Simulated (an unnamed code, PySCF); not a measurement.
Potential energy curve for OH (cation, charge +1), triplet.

- NEVPT4(SD) = FIC NEVPT4(SD) on CASSCF(6,5)/cc-pVTZ, frozen core run with the unnamed code
- UMP2 = MP2 on UHF/cc-pVTZ, frozen core (unnamed code)
- UKS-B3LYP/6-31G* = unrestricted B3LYP/6-31G*, spherical d (PySCF 2.14.0)

Total energies in hartree (comparable only within one method and basis):

| R / Å | NEVPT4(SD) | UMP2 | UKS-B3LYP/6-31G* |
|---|---|---|---|
| 0.70 | -75.00431 | -74.98684 | -75.07066 |
| 0.76 | -75.07623 | -75.05839 | -75.14648 |
| 0.80 | -75.10846 | -75.09037 | -75.18066 |
| 0.84 | -75.13148 | -75.11311 | -75.20525 |
| 0.88 | -75.14740 | -75.12875 | -75.22247 |
| 0.93 | -75.15977 | -75.14076 | -75.23617 |
| 0.96 | -75.16411 | -75.14486 | -75.24120 |
| 0.97 | -75.16514 | -75.14581 | -75.24244 |
| 1.00 | -75.16713 | -75.14756 | -75.24503 |
| 1.05 | -75.16751 | -75.14751 | -75.24630 |
| 1.10 | -75.16512 | -75.14467 | -75.24473 |
| 1.15 | -75.16080 | -75.13986 | -75.24116 |
| 1.21 | -75.15391 | -75.13232 | -75.23514 |
| 1.31 | -75.14016 | -75.11718 | -75.22281 |
| 1.41 | -75.12538 | -75.10028 | -75.20954 |
| 1.54 | -75.10644 | -75.07725 | -75.19287 |
| 1.71 | -75.08365 | -75.04962 | -75.17397 |
| 1.92 | -75.05919 | -75.02324 | -75.15608 |
| 2.14 | — | -75.00328 | -75.14293 |
| 2.43 | — | -74.98614 | -75.13172 |
| 2.83 | — | -74.97445 | -75.12354 |
| 3.28 | — | -74.96985 | -75.12024 |

Dashes: no converged value, or the column stops at the first point that the program doubted or that broke a chosen test of continuity, which isn't proof of a fault.

The unrestricted determinant behind UMP2 is spin-contaminated at 1.54 to 3.28 Å (<S²> up to 3.0, against 2.00 for a pure triplet). The unrestricted determinant behind UKS-B3LYP/6-31G* is spin-contaminated at 1.71 to 3.28 Å (<S²> up to 2.5, against 2.00 for a pure triplet).
